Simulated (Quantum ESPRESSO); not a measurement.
The steps of a band-structure calculation for Mg3Si (P1, 4 atoms in the cell) with Quantum ESPRESSO.

Method: LDA (PZ), GBRV 1.5 ultrasoft (LDA) pseudopotentials (plane waves; Quantum ESPRESSO).

Step 1 (scf):

```fortran
&CONTROL
  calculation = 'scf'
  prefix = 'scf'
  outdir = './tmp/'
  pseudo_dir = './'
  verbosity = 'high'
  tprnfor = .true.
  tstress = .true.
/
&SYSTEM
  ibrav = 0
  nat = 4
  ntyp = 2
  ecutwfc = 40
  ecutrho = 200
  occupations = 'smearing'
  smearing = 'gaussian'
  degauss = 0.0036749
  nbnd = 29
/
&ELECTRONS
  conv_thr = 1.0d-10
/
ATOMIC_SPECIES
Mg    24.3050  mg_lda_v1.4.uspp.F.UPF
Si    28.0850  si_lda_v1.uspp.F.UPF
ATOMIC_POSITIONS {crystal}
Mg    0.0078030000    0.0120580000    0.6582310000
Mg   -0.0279550000    0.4745350000    0.3302020000
Mg    0.4793310000    0.5068150000    0.8543670000
Si    0.5408210000    0.0065930000    0.1572100000
K_POINTS {automatic}
9 6 5  0 0 0
CELL_PARAMETERS {angstrom}
   3.1272500000     0.0000000000     0.0000000000
   0.0000000000     4.9351900000     0.0000000000
   0.0000000000     0.0000000000     5.1963400000
```

Step 2 (bands):

```fortran
&CONTROL
  calculation = 'bands'
  prefix = 'scf'
  outdir = './tmp/'
  pseudo_dir = './'
  verbosity = 'high'
/
&SYSTEM
  ibrav = 0
  nat = 4
  ntyp = 2
  ecutwfc = 40
  ecutrho = 200
  occupations = 'smearing'
  smearing = 'gaussian'
  degauss = 0.0036749
  nbnd = 29
/
&ELECTRONS
  conv_thr = 1.0d-10
  startingwfc = 'random'
  diago_thr_init = 1.0d-6
  diagonalization = 'cg'
/
ATOMIC_SPECIES
Mg    24.3050  mg_lda_v1.4.uspp.F.UPF
Si    28.0850  si_lda_v1.uspp.F.UPF
ATOMIC_POSITIONS {crystal}
Mg    0.0078030000    0.0120580000    0.6582310000
Mg   -0.0279550000    0.4745350000    0.3302020000
Mg    0.4793310000    0.5068150000    0.8543670000
Si    0.5408210000    0.0065930000    0.1572100000
K_POINTS {crystal_b}
16
  0.00000000   0.00000000   0.00000000  10  ! G
  0.50000000   0.00000000   0.00000000   6  ! X
  0.50000000   0.50000000   0.00000000  10  ! S
  0.00000000   0.50000000   0.00000000   6  ! Y
  0.00000000   0.00000000   0.00000000   6  ! G
  0.00000000   0.00000000   0.50000000  10  ! Z
  0.50000000   0.00000000   0.50000000   6  ! U
  0.50000000   0.50000000   0.50000000  10  ! R
  0.00000000   0.50000000   0.50000000   6  ! T
  0.00000000   0.00000000   0.50000000   1  ! Z
  0.00000000   0.50000000   0.00000000   6  ! Y
  0.00000000   0.50000000   0.50000000   1  ! T
  0.50000000   0.00000000   0.50000000   6  ! U
  0.50000000   0.00000000   0.00000000   1  ! X
  0.50000000   0.50000000   0.00000000   6  ! S
  0.50000000   0.50000000   0.50000000   1  ! R
CELL_PARAMETERS {angstrom}
   3.1272500000     0.0000000000     0.0000000000
   0.0000000000     4.9351900000     0.0000000000
   0.0000000000     0.0000000000     5.1963400000
```

Step 3 (bands.x):

```fortran
&BANDS
  prefix = 'scf'
  outdir = './tmp/'
  filband = 'bands.dat'
  lsym = .false.
/
```

Output of bands (abridged):

```
     Atomic positions and unit cell read from directory:
     ./tmp/scf.save/
     G-vector sticks info
     --------------------
     sticks:   dense  smooth     PW     G-vecs:    dense   smooth      PW
     Sum         875     703    217                25863    18493    3173

     bravais-lattice index     =            0
     lattice parameter (alat)  =       5.9096  a.u.
     unit-cell volume          =     541.2036 (a.u.)^3
   [... lines left out ...]
        k(    2) = (   0.0500000   0.0000000   0.0000000), wk =   0.0217391
        k(    3) = (   0.1000000   0.0000000   0.0000000), wk =   0.0217391
   [... 89 lines left out ...]

     Dense  grid:    25863 G-vectors     FFT dimensions: (  27,  45,  45)

     Smooth grid:    18493 G-vectors     FFT dimensions: (  24,  40,  40)

     The potential is recalculated from file :
     ./tmp/scf.save/charge-density

     Band Structure Calculation
     CG style diagonalization

     ethr =  1.00E-06,  avg # of iterations = 25.6

     End of band structure calculation

          k = 0.0000 0.0000 0.0000 (  2291 PWs)   bands (ev):

   -68.9970 -68.9805 -68.8078 -36.4498 -36.4269 -36.4235 -36.4175 -36.4092
   -36.4078 -36.2467 -36.2443 -36.2335  -3.0569   2.4193   3.0243   3.3964
     4.6079   8.3854   9.1376   9.4325   9.6801  10.3374  12.9263  15.7850
    16.6028  16.8167  17.1693  17.6420  18.0426

          k = 0.0500 0.0000 0.0000 (  2299 PWs)   bands (ev):

   -68.9969 -68.9806 -68.8078 -36.4498 -36.4269 -36.4239 -36.4175 -36.4095
   -36.4079 -36.2476 -36.2437 -36.2337  -3.0209   2.4551   3.0584   3.4296
     4.6442   8.4159   9.1620   9.4510   9.4707  10.0906  13.3823  15.3234
    15.7643  16.3304  17.3167  17.5692  18.0932

   [... 90 blocks of this kind left out ...]
```

Output of bands.x (abridged):

```
     Reading xml data from directory:

     ./tmp/scf.save/

     G-vector sticks info
     --------------------
     sticks:   dense  smooth     PW     G-vecs:    dense   smooth      PW
     Sum         875     703    217                25863    18493    3173

     Reading collected, re-writing distributed wavefunctions
     high-symmetry point:  0.0000 0.0000 0.0000   x coordinate   0.0000
     high-symmetry point:  0.5000 0.0000 0.0000   x coordinate   0.5000
     high-symmetry point:  0.5000 0.3168 0.0000   x coordinate   0.8168
     high-symmetry point:  0.0000 0.3168 0.0000   x coordinate   1.3168
     high-symmetry point:  0.0000 0.0000 0.0000   x coordinate   1.6337
     high-symmetry point:  0.0000 0.0000 0.3009   x coordinate   1.9346
   [... 5 lines left out ...]
     high-symmetry point:  0.0000 0.3168 0.3009   x coordinate   3.8691
     high-symmetry point:  0.5000 0.0000 0.3009   x coordinate   3.8691
     high-symmetry point:  0.5000 0.0000 0.0000   x coordinate   4.1701
     high-symmetry point:  0.5000 0.3168 0.0000   x coordinate   4.1701
     high-symmetry point:  0.5000 0.3168 0.3009   x coordinate   4.4710

     Plottable bands (eV) written to file bands.dat.gnu
     Bands written to file bands.dat

   JOB DONE.
```

The starting cell comes from a database of computed structures (which also holds hypothetical and non-ambient phases and stackings), without a prior relaxation at this level. Its atoms were displaced at random from the sites of space group no. 25.
